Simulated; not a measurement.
CNS, SMILES `N#C[S+]` (lower triplet) (charge 1, multiplicity 3). The linear singlet lies higher and needs more than one determinant, so no gap is given.

Cartesian coordinates (Å):
```xyz
3

N     -1.3294    -0.0014     0.0000
C     -0.1260     0.0015     0.0000
S      1.4555    -0.0002     0.0000
```
Charge +1, spin multiplicity 3.

Question: Give the natural occupations of the active orbitals, the CASSCF energy and the corrected energy for frozen-core fic-MRCISD+Q@CASSCF(12e,11o)/cc-pVTZ // B3LYP-D3(BJ)/def2-TZVP run with an electronic-structure code.

Answer: 
```json
{
  "natural_occupations": "1.99, 1.98, 1.97, 1.92, 1.92, 1.01, 1.01, 0.08, 0.08, 0.03, 0.02",
  "CASSCF energy": "-489.6553 Ha",
  "corrected_energy": "-489.9884 Ha",
  "weight_of_the_reference": "0.911"
}
```
